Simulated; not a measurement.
Band structure of BiSb (P1, 2 atoms in the cell).

```
CELL_PARAMETERS angstrom
      2.22629     1.28535     3.97515
     -2.22629     1.28535     3.97515
      0.00000    -2.57070     3.97515
ATOMIC_POSITIONS crystal
  Sb 0.75034 0.79988 0.77507
  Bi 0.24965 0.20011 0.22492
```

Method: LDA (PW92), PAW files made with PBE (plane waves).

Settings: kpoints.mp_grid.grid = 6 6 6; hamiltonian.xc = lda; hamiltonian.pseudopotentials = {kind: paw} (the program's default PAW files); scf.occupations.method = gaussian; scf.occupations.width = 0.272 eV; kpoints.band_path.path = [[0.0, 0.0, 0.0], [0.5, 0.0, 0.0], [0.5, 0.23636877, -0.23636877]]; kpoints.band_path.npoints = 8.

The starting cell comes from a database of computed structures (which also holds hypothetical and non-ambient phases and stackings), without a prior relaxation at this level. Its atoms were displaced at random from the sites of space group no. 160. Spin-orbit coupling is off. The run gives no clean gap (levels at the Fermi energy touch, overlap or are partly filled at this smearing), which alone does not show that the compound is a metal.

Levels in eV from the Fermi level, bands 12 to 18:
```json
[
 {"point": "Γ", "12": "-6.23", "13": "-1.94", "14": "-1.45", "15": "-1.14", "16": "1.41", "17": "2.01", "18": "3.20"},
 {"point": "L", "12": "-9.67", "13": "-2.06", "14": "-1.87", "15": "-0.69", "16": "0.01", "17": "1.39", "18": "1.47"},
 {"point": "B1", "12": "-8.86", "13": "-4.33", "14": "-4.04", "15": "-1.07", "16": "1.53", "17": "3.96", "18": "4.06"}
]
```

No band crosses the Fermi level by more than 0.03 eV along this path.

Keys are those of the program.
